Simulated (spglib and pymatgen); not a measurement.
Space group Pnma (No. 62); a = 9.912 Å, b = 3.310 Å, c = 11.651 Å, α = β = γ = 90.00°

```tsv
atom	site	symmetry	x	y	z
Sr	4c	.m.	0.2463	0.7500	0.3492
Lu	4c	.m.	0.0732	0.7500	0.1120
Lu	4c	.m.	0.4215	0.2500	0.1087
O	4c	.m.	0.0186	0.2500	0.7168
O	4c	.m.	0.4255	0.2500	0.4244
O	4c	.m.	0.1210	0.2500	0.4800
O	4c	.m.	0.2096	0.2500	0.1679
```

Primitive lattice vectors (Å):
```
 9.9123   0.0000   0.0000
 0.0000   3.3098   0.0000
 0.0000   0.0000  11.6510
```

Give the reciprocal lattice vectors (with 2π) and the volume of the Brillouin zone.

rows in 1/Å:
```
0.6339  0.0000  0.0000
0.0000  1.8984  0.0000
0.0000  0.0000  0.5393
```

Zone volume 0.6489 Å⁻³.

How many irreducible k-points remain of a Γ-centred 3×7×2 mesh, with time reversal?

16 of 42.

Coordinates from mp-772820 of the Materials Project (computed, not measured). Worked out with spglib and pymatgen to 0.01 Å.
